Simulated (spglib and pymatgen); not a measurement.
## TiAu2 in I4/mmm

Space group I4/mmm (No. 139); a = b = 3.4373 Å, c = 8.5788 Å, α = β = γ = 90.00°

```json
[
 {"atom": "Ti", "site": "2a", "symmetry": "4/mmm", "x": "0.0000", "y": "0.0000", "z": "0.0000"},
 {"atom": "Au", "site": "4e", "symmetry": "4mm", "x": "0.0000", "y": "0.0000", "z": "0.3356"}
]
```

Question: List all atoms of the conventional cell.

Answer: 6 atoms, in fractional coordinates:

```tsv
atom	x	y	z
Ti	0.0000	0.0000	0.0000
Ti	0.5000	0.5000	0.5000
Au	0.0000	0.0000	0.3356
Au	0.0000	0.0000	0.6644
Au	0.5000	0.5000	0.1644
Au	0.5000	0.5000	0.8356
```

Coordinates from mp-1018123 of the Materials Project (computed, not measured). By spglib and pymatgen, symprec 0.01 Å.
